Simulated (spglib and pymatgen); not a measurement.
```cif
data_Au3Ga4Sr
_chemical_formula_sum 'Sr1 Ga4 Au3'
_space_group_name_H-M_alt 'P4/mmm'
_space_group_IT_number 123
_space_group_name_Hall '-P 4 2'
_cell_length_a 4.36835
_cell_length_b 4.36835
_cell_length_c 8.66494
_cell_angle_alpha 90.000
_cell_angle_beta 90.000
_cell_angle_gamma 90.000
loop_
_atom_site_label
_atom_site_type_symbol
_atom_site_symmetry_multiplicity
_atom_site_Wyckoff_symbol
_atom_site_fract_x
_atom_site_fract_y
_atom_site_fract_z
_atom_site_occupancy
Sr1 Sr 1 b 0.00000 0.00000 0.50000 1
Ga1 Ga 4 i 0.00000 0.50000 0.17214 1
Au1 Au 2 h 0.50000 0.50000 0.33867 1
Au2 Au 1 a 0.00000 0.00000 0.00000 1
```

Q: Decompose the zone-centre vibrations into irreducible representations and say which are IR or Raman active.

A: Point group 4/mmm, 8 atoms in the primitive cell, 24 modes. Γ = 2A1g + B1g + 3Eg + 4A2u + B2u + 5Eu. Acoustic: A2u + Eu. IR active: 3A2u + 4Eu. Raman active: 2A1g + B1g + 3Eg. Silent: B2u. (Labels as in phonopy's character tables, standard setting.)

Structure: Materials Project mp-1208621, relaxed with DFT. (spglib and pymatgen; tolerance 0.01 Å.)
